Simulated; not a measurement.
# Li5AuO4 (C2/m): the host for defect calculations

Aim: the runs on the perfect crystal Li5AuO4 (C2/m) that a defect calculation needs first.

Main program and level: unnamed code; plane-wave PAW DFT, PBEsol; relaxation of the defect-free supercell in its symmetry, in the first sound run; inputs show where later runs differ.

## 1. Set-up

The cell holds 80 atoms: 40 Li, 8 Au and 32 O. Its edges and angles: a = 9.403 Å, b = 9.404 Å, c = 9.396 Å, α = 90.0°, β = 102.9°, γ = 90.0°.

## 2. Defect free supercell relaxed in its symmetry

This cell, the one that will hold the defects, is built from the relaxed host. Its coarser k-points can move the atoms a little, so it is relaxed from the symmetric sites, as the reference for the test of stability.

pristine.symmetric/input.yaml reads:

```yaml
crystal:
  lattice:
    - [9.4026852446, 0.0, -0.0254865171]
    - [0.0, 9.4040531707, 0.0]
    - [-2.0756250623, 0.0, 9.1635870882]
  atoms:
    - { symbol: Li, position: [0.0, 0.7924352985, 0.25] }
    - { symbol: Li, position: [0.25, 0.2924352985, 0.25] }
    - { symbol: Li, position: [0.0, 0.2825464211, 0.0] }
    - { symbol: Li, position: [0.25, 0.7825464211, 0.0] }
    - { symbol: Li, position: [0.0, 0.7174535789, 0.0] }
    - { symbol: Li, position: [0.25, 0.2174535789, 0.0] }
    - { symbol: Li, position: [0.0, 0.2075647015, 0.25] }
    - { symbol: Li, position: [0.25, 0.7075647015, 0.25] }
    - { symbol: Li, position: [0.0, 0.0, 0.0] }
    - { symbol: Li, position: [0.25, 0.5, 0.0] }
    - { symbol: Au, position: [0.0, 0.5, 0.25] }
    - { symbol: Au, position: [0.25, 0.0, 0.25] }
    - { symbol: O, position: [0.1278986199, 0.8526018284, 0.125090735] }
    - { symbol: O, position: [0.3778986199, 0.3526018284, 0.125090735] }
    - { symbol: O, position: [0.1221013801, 0.3526018284, 0.374909265] }
    - { symbol: O, position: [0.3721013801, 0.8526018284, 0.374909265] }
    - { symbol: O, position: [0.1278986199, 0.1473981716, 0.125090735] }
    - { symbol: O, position: [0.3778986199, 0.6473981716, 0.125090735] }
    - { symbol: O, position: [0.1221013801, 0.6473981716, 0.374909265] }
    - { symbol: O, position: [0.3721013801, 0.1473981716, 0.374909265] }
    - { symbol: Li, position: [0.0, 0.7924352985, 0.75] }
    - { symbol: Li, position: [0.25, 0.2924352985, 0.75] }
    - { symbol: Li, position: [0.0, 0.2825464211, 0.5] }
    - { symbol: Li, position: [0.25, 0.7825464211, 0.5] }
    - { symbol: Li, position: [0.0, 0.7174535789, 0.5] }
    - { symbol: Li, position: [0.25, 0.2174535789, 0.5] }
    - { symbol: Li, position: [0.0, 0.2075647015, 0.75] }
    - { symbol: Li, position: [0.25, 0.7075647015, 0.75] }
    - { symbol: Li, position: [0.0, 0.0, 0.5] }
    - { symbol: Li, position: [0.25, 0.5, 0.5] }
    - { symbol: Au, position: [0.0, 0.5, 0.75] }
    - { symbol: Au, position: [0.25, 0.0, 0.75] }
    - { symbol: O, position: [0.1278986199, 0.8526018284, 0.625090735] }
    - { symbol: O, position: [0.3778986199, 0.3526018284, 0.625090735] }
    - { symbol: O, position: [0.1221013801, 0.3526018284, 0.874909265] }
    - { symbol: O, position: [0.3721013801, 0.8526018284, 0.874909265] }
    - { symbol: O, position: [0.1278986199, 0.1473981716, 0.625090735] }
    - { symbol: O, position: [0.3778986199, 0.6473981716, 0.625090735] }
    - { symbol: O, position: [0.1221013801, 0.6473981716, 0.874909265] }
    - { symbol: O, position: [0.3721013801, 0.1473981716, 0.874909265] }
    - { symbol: Li, position: [0.5, 0.7924352985, 0.25] }
    - { symbol: Li, position: [0.75, 0.2924352985, 0.25] }
    - { symbol: Li, position: [0.5, 0.2825464211, 0.0] }
    - { symbol: Li, position: [0.75, 0.7825464211, 0.0] }
    - { symbol: Li, position: [0.5, 0.7174535789, 0.0] }
    - { symbol: Li, position: [0.75, 0.2174535789, 0.0] }
    - { symbol: Li, position: [0.5, 0.2075647015, 0.25] }
    - { symbol: Li, position: [0.75, 0.7075647015, 0.25] }
    - { symbol: Li, position: [0.5, 0.0, 0.0] }
    - { symbol: Li, position: [0.75, 0.5, 0.0] }
    - { symbol: Au, position: [0.5, 0.5, 0.25] }
    - { symbol: Au, position: [0.75, 0.0, 0.25] }
    - { symbol: O, position: [0.6278986199, 0.8526018284, 0.125090735] }
    - { symbol: O, position: [0.8778986199, 0.3526018284, 0.125090735] }
    - { symbol: O, position: [0.6221013801, 0.3526018284, 0.374909265] }
    - { symbol: O, position: [0.8721013801, 0.8526018284, 0.374909265] }
    - { symbol: O, position: [0.6278986199, 0.1473981716, 0.125090735] }
    - { symbol: O, position: [0.8778986199, 0.6473981716, 0.125090735] }
    - { symbol: O, position: [0.6221013801, 0.6473981716, 0.374909265] }
    - { symbol: O, position: [0.8721013801, 0.1473981716, 0.374909265] }
    - { symbol: Li, position: [0.5, 0.7924352985, 0.75] }
    - { symbol: Li, position: [0.75, 0.2924352985, 0.75] }
    - { symbol: Li, position: [0.5, 0.2825464211, 0.5] }
    - { symbol: Li, position: [0.75, 0.7825464211, 0.5] }
    - { symbol: Li, position: [0.5, 0.7174535789, 0.5] }
    - { symbol: Li, position: [0.75, 0.2174535789, 0.5] }
    - { symbol: Li, position: [0.5, 0.2075647015, 0.75] }
    - { symbol: Li, position: [0.75, 0.7075647015, 0.75] }
    - { symbol: Li, position: [0.5, 0.0, 0.5] }
    - { symbol: Li, position: [0.75, 0.5, 0.5] }
    - { symbol: Au, position: [0.5, 0.5, 0.75] }
    - { symbol: Au, position: [0.75, 0.0, 0.75] }
    - { symbol: O, position: [0.6278986199, 0.8526018284, 0.625090735] }
    - { symbol: O, position: [0.8778986199, 0.3526018284, 0.625090735] }
    - { symbol: O, position: [0.6221013801, 0.3526018284, 0.874909265] }
    - { symbol: O, position: [0.8721013801, 0.8526018284, 0.874909265] }
    - { symbol: O, position: [0.6278986199, 0.1473981716, 0.625090735] }
    - { symbol: O, position: [0.8778986199, 0.6473981716, 0.625090735] }
    - { symbol: O, position: [0.6221013801, 0.6473981716, 0.874909265] }
    - { symbol: O, position: [0.8721013801, 0.1473981716, 0.874909265] }
basis:
  ecutwfc: 420
  xc_grid: 2
hamiltonian:
  xc: pbesol
kpoints:
  mp_grid: { grid: [1, 1, 1] }
scf:
  occupations: { method: fermi_dirac, width: 0.01 }
  max_iter: 100
  lower_state_search: "off"
output:
  forces: true
relax:
  f_tol: 0.015
  max_steps: 60
  escape_saddle: false
checkpoint:
  write: "../pristine.symmetric.run"
  compress: false
  write_wavefunctions: false
  write_every: 100000
```

Launch:

```console
$ dft run input.yaml --threads 10 --pin off --max-ram 56524MiB --backend cuda --events-out ev --progress --plain --runs-dir out
```

Numbers of over 12 decimals in the logs are rounded to 6 here.

Output:

```text
[... repeated set-up lines and file paths are left out, and long positions are rounded to six places ...]
Engine: dft, x86_64-unknown-linux-gnu
Pseudopotentials: kind: paw
Pseudopotential: Li, paw, valence charge 3, recommended cutoff 420 eV (normal), Li.paw
Pseudopotential: Au, paw, valence charge 19, recommended cutoff 420 eV (normal), Au.paw
Pseudopotential: O, paw, valence charge 6, recommended cutoff 420 eV (normal), O.paw
Functional definition: PBEsol
  exchange = pbesol_x
  correlation = pbesol_c
device memory: the entry about to start is reckoned to put 3.1 GiB on a device that reports 78.6 GiB free
GPU FFT provider: cuFFT
GPU libraries: cuBLAS 13.8.2, cuFFT 12.4.0, cuSOLVER 12.3.4
Crystal: 80 atoms, lattice volume = 809.778 Å³
Basis set: ecut = 420 eV, 15817 PW (Γ), exchange–correlation on 128×128×128 points (8 copies of the dense FFT grid, shifted against one another)
Bands: 312, of which v1, the nominal top of the filled ones, is band 232 counted from 1 (231 counted from 0)
Symmetry: 32 space group operations
Space group: C2/m (ITA 12), of the structure as read, at distance tolerance 9.3e-5 Å
k-points: 1
Non-local potential: Li, projectors of the file, l = 0: 3, l = 1: 2, l = 2: 1
Non-local potential: Au, projectors of the file, l = 0: 3, l = 1: 2, l = 2: 2, l = 3: 1
Non-local potential: O, projectors of the file, l = 0: 2, l = 1: 2, l = 2: 1
PAW form: soft (Blöchl's): semilocal exchange-correlation on the pseudo side does not see the compensation charge
PAW frozen core: Au, regenerated for the run's functional, and the local potential with it (the file was generated under x = pbe(κ = 0.804, μ = 0.219515), c = pbe(β = 0.066725))
PAW frozen core: O, regenerated for the run's functional, and the local potential with it (the file was generated under x = pbe(κ = 0.804, μ = 0.219515), c = pbe(β = 0.066725))
PAW one-centre angular grid: Li, 110 points (default); XC on 64 Gauss nodes
PAW one-centre angular grid: Au, 590 points (default); XC on 64 Gauss nodes
PAW one-centre angular grid: O, 110 points (default); XC on 64 Gauss nodes
Initial density: superposition of atomic densities (neutral atoms: chi_scale 0, normalization atom), corrected by the library's trained network
Initial wavefunctions: pseudopotential atomic-orbital guess
GPU buffer pool allocated for 262144 grid points (all kernels)
GPU transforms: local potential and band sums: pruned to the plane-wave sphere, on 64×64×64
Functional: x = pbesol(κ = 0.804, μ = 0.123457), c = pbesol(β = 0.046)
SCF iter   1: F=—  HF=-130167.850897 eV  |F-HF|=—  |Δ(HF+E_count)|=         —  Δρ=1.40e-2  dr2=1.36e0  ethr=1.77e-3  ⟨swp⟩=6.0  Hψ=1277  notcnv=0  defer=18
preconditioner: auto → Resta (q_TF=auto, 2.486 Å⁻¹)  ε∞=4.0  [insulator: Δε(μ)=1.993 eV  Ē_g=13.544 eV  σ=0.010 eV  W_gap=1.00  n_scr=218 (ndim 8)  ℏωp=23.3 eV  f_vac=0.079  D(μ)=0.00/eV (n_scr^D=0)  ε∞_Penn≈4.0]
SCF iter   2: F=—  HF=-130167.516871 eV  |F-HF|=—  |Δ(HF+E_count)|=   3.34e-1  Δρ=3.84e-3  dr2=8.38e-2  ethr=2.92e-4  ⟨swp⟩=2.0  Hψ=497  notcnv=0  defer=72
SCF iter   3: F=—  HF=-130167.500055 eV  |F-HF|=—  |Δ(HF+E_count)|=   1.68e-2  Δρ=1.15e-3  dr2=8.49e-3  ethr=1.81e-5  ⟨swp⟩=2.0  Hψ=408  notcnv=0  defer=72
SCF iter   4: F=—  HF=-130167.500997 eV  |F-HF|=—  |Δ(HF+E_count)|=   9.42e-4  Δρ=3.88e-4  dr2=1.17e-3  ethr=1.83e-6  ⟨swp⟩=2.0  Hψ=396  notcnv=0  defer=72
SCF iter   5: F=—  HF=-130167.499587 eV  |F-HF|=—  |Δ(HF+E_count)|=   1.41e-3  Δρ=9.14e-5  dr2=9.30e-5  ethr=2.52e-7  ⟨swp⟩=3.0  Hψ=536  notcnv=0  defer=72
SCF iter   6: F=-130167.499614 eV  HF=-130167.499611 eV  |F-HF|=2.64e-6  |Δ(HF+E_count)|=   2.44e-5  Δρ=1.82e-5  dr2=3.82e-6  ethr=1.21e-9  ⟨swp⟩=3.0  Hψ=1002  notcnv=0
SCF 1 converged in 6 iterations: F = -130167.499614 eV  dr2 = 3.82e-6
  greatest PAW one-centre occupation: 1.001 electrons in one spin orbital (limit 2), on the Au atom at site 71 (counted from 0), in its partial waves of l = 0
relax step   1: F+E_penalty+E_count = -130167.49961369 eV  Δ(F+E_penalty+E_count) = +0.000e0 eV  max|allowed force component| = 1.452e-2 eV/Å  Δτ_max = 0.0000 Å  (6 SCF iters, dr2 threshold 5.63e-6 eV, accepted)
Initial density: handed on by an earlier stage of this run
Initial wavefunctions: those handed on with the density
iter 1 solved again at ethr=8.26e-10 eV; its pass at ethr=3.10e-3 eV (dr2=3.83e-6 eV) is discarded
SCF iter   1: F=—  HF=-130167.499749 eV  |F-HF|=—  |Δ(HF+E_count)|=         —  Δρ=1.83e-5  dr2=3.82e-6  ethr=8.26e-10  ⟨swp⟩=1.0  Hψ=851  notcnv=0  defer=71
SCF iter   2: F=—  HF=-130167.499613 eV  |F-HF|=—  |Δ(HF+E_count)|=   1.36e-4  Δρ=1.21e-5  dr2=1.96e-6  ethr=8.24e-10  ⟨swp⟩=2.0  Hψ=404  notcnv=0  defer=71
SCF iter   3: F=—  HF=-130167.499614 eV  |F-HF|=—  |Δ(HF+E_count)|=   1.69e-6  Δρ=7.49e-6  dr2=4.81e-7  ethr=4.23e-10  ⟨swp⟩=2.0  Hψ=360  notcnv=0  defer=71
SCF iter   4: F=-130167.499614 eV  HF=-130167.499614 eV  |F-HF|=9.07e-9  |Δ(HF+E_count)|=   6.33e-8  Δρ=1.96e-6  dr2=1.27e-8  ethr=2.16e-11  ⟨swp⟩=2.0  Hψ=913  notcnv=0
SCF 2 converged in 4 iterations: F = -130167.499614 eV  dr2 = 1.27e-8
relax step   2: F+E_penalty+E_count = -130167.49961433 eV  Δ(F+E_penalty+E_count) = -6.482e-7 eV  max|allowed force component| = 1.470e-2 eV/Å  Δτ_max = 0.0000 Å  (4 SCF iters, accepted)
SCF converged after 4 iterations
Free energy (F): -130167.499614 eV
Harris-Foulkes:  -130167.499614 eV  (|F-HF|=9.07e-9)
Internal energy: -130167.499614 eV  (E = F + TS)
E sigma→0 (E₀):  -130167.499614 eV
Fermi energy:    6.551175 eV
--- Per-component energies (eV) ---
  E_band       = -7056.264023
  E_kinetic    = 11334.969871
  E_local      = -40963.213705  (includes V_loc(G=0)·N_el)
  E_nonlocal   = 836.856373
  E_hartree    = 15999.422285
  E_xc         = -4595.233848
  E_vxc        = -5775.011936  (∫ρ·V_xc dr)
  E_paw        = -82166.395675  (= ΣΔE_a)
  E_vpaw       = -4488.811030  (= ΣTr[D̂ρ^β])
  E_aug_tail   = 0.092160  (compensation charges beyond the density's cutoff)
  E_ewald      = -30617.602119
  E_core_change = 3.605046  (= ΣΔE_core)
  E_smearing   = -0.000000  (= −TS)
  E_closure    = -0.000000  (closes the sum)
  Σ components = -130167.499614   (vs F -130167.499614, Δ=0.00e0)
--- Forces (eV/Å), atoms counted from 1 ---
  atom   1  Li    -0.00000000    -0.00461811     0.00000000
  atom   2  Li    -0.00000000    -0.00461811     0.00000000
  atom   3  Li     0.00000000    -0.01470243    -0.00000000
  atom   4  Li     0.00000000    -0.01470243    -0.00000000
  atom   5  Li    -0.00000000     0.01470243     0.00000000
  atom   6  Li    -0.00000000     0.01470243     0.00000000
  atom   7  Li     0.00000000     0.00461811    -0.00000000
  atom   8  Li     0.00000000     0.00461811    -0.00000000
  atom   9  Li     0.00000000     0.00000000     0.00000000
  atom  10  Li    -0.00000000     0.00000000     0.00000000
  atom  11  Au     0.00000000    -0.00000000     0.00000000
  atom  12  Au     0.00000000     0.00000000     0.00000000
  atom  13  O     -0.00931253    -0.00213090     0.00140466
  atom  14  O     -0.00931253    -0.00213090     0.00140466
  atom  15  O      0.00931253    -0.00213090    -0.00140466
  atom  16  O      0.00931253    -0.00213090    -0.00140466
  atom  17  O     -0.00931253     0.00213090     0.00140466
  atom  18  O     -0.00931253     0.00213090     0.00140466
  atom  19  O      0.00931253     0.00213090    -0.00140466
  atom  20  O      0.00931253     0.00213090    -0.00140466
  atom  21  Li    -0.00000000    -0.00461811     0.00000000
  atom  22  Li    -0.00000000    -0.00461811     0.00000000
  atom  23  Li     0.00000000    -0.01470243    -0.00000000
  atom  24  Li     0.00000000    -0.01470243    -0.00000000
  atom  25  Li    -0.00000000     0.01470243     0.00000000
  atom  26  Li    -0.00000000     0.01470243     0.00000000
  atom  27  Li     0.00000000     0.00461811    -0.00000000
  atom  28  Li     0.00000000     0.00461811    -0.00000000
  atom  29  Li    -0.00000000     0.00000000     0.00000000
  atom  30  Li     0.00000000     0.00000000    -0.00000000
  atom  31  Au     0.00000000    -0.00000000    -0.00000000
  atom  32  Au     0.00000000     0.00000000     0.00000000
  atom  33  O     -0.00931253    -0.00213090     0.00140466
  atom  34  O     -0.00931253    -0.00213090     0.00140466
  atom  35  O      0.00931253    -0.00213090    -0.00140466
  atom  36  O      0.00931253    -0.00213090    -0.00140466
  atom  37  O     -0.00931253     0.00213090     0.00140466
  atom  38  O     -0.00931253     0.00213090     0.00140466
  atom  39  O      0.00931253     0.00213090    -0.00140466
  atom  40  O      0.00931253     0.00213090    -0.00140466
[...]
atom  69  Li     0.00000000     0.00000000    -0.00000000
  atom  70  Li    -0.00000000     0.00000000     0.00000000
  atom  71  Au     0.00000000    -0.00000000    -0.00000000
  atom  72  Au     0.00000000     0.00000000     0.00000000
  atom  73  O     -0.00931253    -0.00213090     0.00140466
  atom  74  O     -0.00931253    -0.00213090     0.00140466
  atom  75  O      0.00931253    -0.00213090    -0.00140466
  atom  76  O      0.00931253    -0.00213090    -0.00140466
  atom  77  O     -0.00931253     0.00213090     0.00140466
  atom  78  O     -0.00931253     0.00213090     0.00140466
  atom  79  O      0.00931253     0.00213090    -0.00140466
  atom  80  O      0.00931253     0.00213090    -0.00140466
  max |Σ_I F_I| component: 2.04e-17 eV/Å
--- Relaxed structure (2 steps of the walk, 2 accepted, 0 SCFs on fresh bases) ---
  F+E_penalty+E_count = -130167.49961433 eV   max|allowed force component| = 1.470e-2 eV/Å
  atoms:
    - { symbol: Li, position: [-6.938893903907228e-18, 0.792435, 0.25] }
    - { symbol: Li, position: [0.25, 0.2924352985, 0.25] }
    - { symbol: Li, position: [0.0, 0.2825464211, 0.0] }
    - { symbol: Li, position: [0.25, 0.7825464211, 0.0] }
    - { symbol: Li, position: [0.0, 0.717454, 0.0] }
    - { symbol: Li, position: [0.25, 0.217454, 0.0] }
    - { symbol: Li, position: [-6.938893903907228e-18, 0.2075647015, 0.25] }
    - { symbol: Li, position: [0.25, 0.7075647015, 0.25] }
    - { symbol: Li, position: [0.0, 0.0, 0.0] }
    - { symbol: Li, position: [0.25, 0.500000, 0.0] }
    - { symbol: Au, position: [-6.938893903907228e-18, 0.500000, 0.25] }
    - { symbol: Au, position: [0.25, 0.0, 0.25] }
    - { symbol: O, position: [0.1278986199, 0.852602, 0.125091] }
    - { symbol: O, position: [0.3778986199, 0.3526018284, 0.125091] }
    - { symbol: O, position: [0.122101, 0.3526018284, 0.374909] }
    - { symbol: O, position: [0.372101, 0.852602, 0.374909265] }
    - { symbol: O, position: [0.1278986199, 0.147398, 0.125091] }
    - { symbol: O, position: [0.3778986199, 0.6473981716, 0.125091] }
    - { symbol: O, position: [0.122101, 0.6473981716, 0.374909] }
    - { symbol: O, position: [0.372101, 0.147398, 0.374909265] }
    - { symbol: Li, position: [-2.7755575615628914e-17, 0.792435, 0.75] }
    - { symbol: Li, position: [0.25, 0.2924352985, 0.75] }
    - { symbol: Li, position: [-1.3877787807814457e-17, 0.2825464211, 0.5] }
    - { symbol: Li, position: [0.25, 0.7825464211, 0.5] }
    - { symbol: Li, position: [-1.3877787807814457e-17, 0.717454, 0.5] }
    - { symbol: Li, position: [0.25, 0.217454, 0.5] }
    - { symbol: Li, position: [-2.7755575615628914e-17, 0.2075647015, 0.75] }
    - { symbol: Li, position: [0.25, 0.7075647015, 0.75] }
    - { symbol: Li, position: [-1.3877787807814457e-17, 0.0, 0.5] }
    - { symbol: Li, position: [0.25, 0.500000, 0.5] }
    - { symbol: Au, position: [-2.7755575615628914e-17, 0.500000, 0.75] }
    - { symbol: Au, position: [0.25, 0.0, 0.75] }
    - { symbol: O, position: [0.1278986199, 0.852602, 0.625090735] }
    - { symbol: O, position: [0.3778986199, 0.3526018284, 0.625091] }
    - { symbol: O, position: [0.122101, 0.3526018284, 0.874909] }
    - { symbol: O, position: [0.372101, 0.852602, 0.874909] }
    - { symbol: O, position: [0.1278986199, 0.147398, 0.625090735] }
    - { symbol: O, position: [0.3778986199, 0.6473981716, 0.625091] }
    - { symbol: O, position: [0.122101, 0.6473981716, 0.874909] }
    - { symbol: O, position: [0.372101, 0.147398, 0.874909] }
    - { symbol: Li, position: [0.5, 0.792435, 0.25] }
    - { symbol: Li, position: [0.75, 0.2924352985, 0.25] }
    - { symbol: Li, position: [0.5, 0.2825464211, 0.0] }
    - { symbol: Li, position: [0.750000, 0.7825464211, 0.0] }
    - { symbol: Li, position: [0.5, 0.717454, 0.0] }
    - { symbol: Li, position: [0.750000, 0.217454, 0.0] }
    - { symbol: Li, position: [0.5, 0.2075647015, 0.25] }
    - { symbol: Li, position: [0.75, 0.7075647015, 0.25] }
    - { symbol: Li, position: [0.5, 0.0, 0.0] }
    - { symbol: Li, position: [0.750000, 0.500000, 0.0] }
    - { symbol: Au, position: [0.5, 0.500000, 0.25] }
    - { symbol: Au, position: [0.75, 0.0, 0.25] }
    - { symbol: O, position: [0.6278986199, 0.852602, 0.125091] }
    - { symbol: O, position: [0.877899, 0.3526018284, 0.125090735] }
    - { symbol: O, position: [0.6221013801, 0.3526018284, 0.374909265] }
    - { symbol: O, position: [0.8721013801, 0.852602, 0.374909265] }
    - { symbol: O, position: [0.6278986199, 0.147398, 0.125091] }
    - { symbol: O, position: [0.877899, 0.6473981716, 0.125090735] }
    - { symbol: O, position: [0.6221013801, 0.6473981716, 0.374909265] }
    - { symbol: O, position: [0.8721013801, 0.147398, 0.374909265] }
    - { symbol: Li, position: [0.5, 0.792435, 0.75] }
    - { symbol: Li, position: [0.750000, 0.2924352985, 0.75] }
    - { symbol: Li, position: [0.5, 0.2825464211, 0.5] }
    - { symbol: Li, position: [0.75, 0.7825464211, 0.500000] }
    - { symbol: Li, position: [0.5, 0.717454, 0.5] }
    - { symbol: Li, position: [0.75, 0.217454, 0.500000] }
    - { symbol: Li, position: [0.5, 0.2075647015, 0.75] }
    - { symbol: Li, position: [0.750000, 0.7075647015, 0.75] }
    - { symbol: Li, position: [0.5, 0.0, 0.5] }
    - { symbol: Li, position: [0.75, 0.500000, 0.500000] }
    - { symbol: Au, position: [0.5, 0.500000, 0.75] }
    - { symbol: Au, position: [0.750000, 0.0, 0.75] }
    - { symbol: O, position: [0.6278986199, 0.852602, 0.625091] }
    - { symbol: O, position: [0.8778986199, 0.3526018284, 0.625090735] }
    - { symbol: O, position: [0.6221013801, 0.3526018284, 0.874909] }
    - { symbol: O, position: [0.872101, 0.852602, 0.874909265] }
    - { symbol: O, position: [0.6278986199, 0.147398, 0.625091] }
    - { symbol: O, position: [0.8778986199, 0.6473981716, 0.625090735] }
    - { symbol: O, position: [0.6221013801, 0.6473981716, 0.874909] }
    - { symbol: O, position: [0.872101, 0.147398, 0.874909265] }
```

Run time: 2.7 s. Hardware: 1 × NVIDIA H100 80GB HBM3 with 10 threads of AMD EPYC 7R13 (Zen 3), shared host; peak memory 1.1 GiB; 3.6 s of CPU time.

No atom moved by 0.005 Å in the relaxation.

(Continued in part 2 of 3.)

[Logs are printed without paths, hosts, clocks, repeated set-up lines and the standing remarks that a program may print on its own settings, such as how far it seeks lower states.]

[Hosts, paths, dates, database ids (printed as entryN), source tags and the programs' standing remarks are cut or masked in the printed files.]

[Runs of the host that timed out are not shown.]

[For some hosts the program warned that the k-mesh of the response run may be too coarse for force constants and the static dielectric constant; such warnings are not always shown.]
